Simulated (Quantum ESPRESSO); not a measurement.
Output of a Quantum ESPRESSO run (abridged):

```
     G-vector sticks info
     --------------------
     sticks:   dense  smooth     PW     G-vecs:    dense   smooth      PW
     Sum         475     475    151                 6855     6855    1243

     bravais-lattice index     =            2
     lattice parameter (alat)  =       6.7604  a.u.
     unit-cell volume          =      77.2414 (a.u.)^3
     number of atoms/cell      =            1
     number of atomic types    =            1
     number of electrons       =        19.00
     number of Kohn-Sham states=           14
     kinetic-energy cutoff     =      75.0000  Ry
     charge density cutoff     =     300.0000  Ry
     scf convergence threshold =      1.0E-10
     mixing beta               =       0.7000
     number of iterations used =            8  plain     mixing
     Exchange-correlation= PBE
                           (   1   4   3   4   0   0   0)

     crystal axes: (cart. coord. in units of alat)
               a(1) = (  -0.500000   0.000000   0.500000 )
               a(2) = (   0.000000   0.500000   0.500000 )
               a(3) = (  -0.500000   0.500000   0.000000 )

     reciprocal axes: (cart. coord. in units 2 pi/alat)
               b(1) = ( -1.000000 -1.000000  1.000000 )
               b(2) = (  1.000000  1.000000  1.000000 )
               b(3) = ( -1.000000  1.000000 -1.000000 )

     ./Cu_ONCV_PBE-1.0.oncvpsp.upf
     Pseudo is Norm-conserving, Zval = 19.0
     Using radial grid of 1340 points,  6 beta functions with:

     atomic species   valence    mass     pseudopotential
     Cu               19.00    63.54600     Cu( 1.00)

     48 Sym. Ops., with inversion, found

   Cartesian axes

     site n.     atom                  positions (alat units)
         1        Cu     tau(   1) = (   0.0000000   0.0000000   0.0000000  )

     number of k points=   145  Fermi-Dirac smearing, width (Ry)=  0.0073

     Number of k-points >= 100: set verbosity='high' to print them.

     Dense  grid:     6855 G-vectors     FFT dimensions: (  27,  27,  27)

     Initial potential from superposition of free atoms

     starting charge      18.9998, renormalised to      19.0000

     Self-consistent Calculation

     iteration #  1     ecut=    75.00 Ry     beta= 0.70
     Davidson diagonalization with overlap
     ethr =  1.00E-02,  avg # of iterations =  3.5

     Threshold (ethr) on eigenvalues was too large:
     Diagonalizing with lowered threshold

     Davidson diagonalization with overlap
     ethr =  7.94E-05,  avg # of iterations =  1.8

     total energy              =    -365.15068215 Ry
     estimated scf accuracy    <       0.01489521 Ry

     iteration #  2     ecut=    75.00 Ry     beta= 0.70
     Davidson diagonalization with overlap
     ethr =  7.84E-05,  avg # of iterations =  2.0

     total energy              =    -365.15308331 Ry
     estimated scf accuracy    <       0.02332228 Ry

     iteration #  3     ecut=    75.00 Ry     beta= 0.70
     Davidson diagonalization with overlap
     ethr =  7.84E-05,  avg # of iterations =  2.0

     total energy              =    -365.15753907 Ry
     estimated scf accuracy    <       0.00006437 Ry

   [... 3 blocks of this kind left out ...]

     iteration #  7     ecut=    75.00 Ry     beta= 0.70
     Davidson diagonalization with overlap
     ethr =  2.29E-09,  avg # of iterations =  1.1

     total energy              =    -365.15758241 Ry
     estimated scf accuracy    <       0.00000004 Ry

     iteration #  8     ecut=    75.00 Ry     beta= 0.70
     Davidson diagonalization with overlap
     ethr =  2.34E-10,  avg # of iterations =  2.0

     End of self-consistent calculation

     Number of k-points >= 100: set verbosity='high' to print the bands.

     the Fermi energy is    18.2928 ev

!    total energy              =    -365.15758242 Ry
     estimated scf accuracy    <          6.6E-12 Ry
     smearing contrib. (-TS)   =      -0.00073742 Ry
     internal energy E=F+TS    =    -365.15684500 Ry

     The total energy is F=E-TS. E is the sum of the following terms:
     one-electron contribution =    -191.97139695 Ry
     hartree contribution      =     106.52370672 Ry
     xc contribution           =     -34.87981263 Ry
     ewald contribution        =    -244.82934214 Ry

     convergence has been achieved in   8 iterations

     Forces acting on atoms (cartesian axes, Ry/au):

     atom    1 type  1   force =     0.00000000    0.00000000    0.00000000

     Total force =     0.000000     Total SCF correction =     0.000000

          total   stress  (Ry/bohr**3)                   (kbar)     P=       42.89
   0.00029157  -0.00000000  -0.00000000           42.89       -0.00       -0.00
  -0.00000000   0.00029157  -0.00000000           -0.00       42.89       -0.00
  -0.00000000   0.00000000   0.00029157           -0.00        0.00       42.89

   JOB DONE.
```

**Question.** Reconstruct the input of this run.

**Answer.** Other spellings and defaults could give the same log, and not every line can be read from it. The input that was run (DFT, PBE, plane waves, SSSP 1.1.2 precision (PBE) pseudopotentials):

```fortran
&CONTROL
    calculation = 'scf'
    prefix = 'cu'
    outdir = './work'
    pseudo_dir = './'
    tprnfor = .true.
    tstress = .true.
/
&SYSTEM
    ibrav = 2
    A = 3.5774300000
    nat = 1
    ntyp = 1
    ecutwfc = 75
    occupations = 'smearing'
    smearing = 'fermi-dirac'
    degauss = 0.0073499
/
&ELECTRONS
    conv_thr = 1e-10
/
ATOMIC_SPECIES
Cu    63.5460  Cu_ONCV_PBE-1.0.oncvpsp.upf
ATOMIC_POSITIONS {angstrom}
Cu    0.0000000000    0.0000000000    0.0000000000
K_POINTS {automatic}
16 16 16  0 0 0
```

The starting cell comes from a database of computed structures (which also holds hypothetical and non-ambient phases and stackings), without a prior relaxation at this level. Spin polarisation is off. With a pressure of about 4 GPa the cell is away from its equilibrium volume at this level.
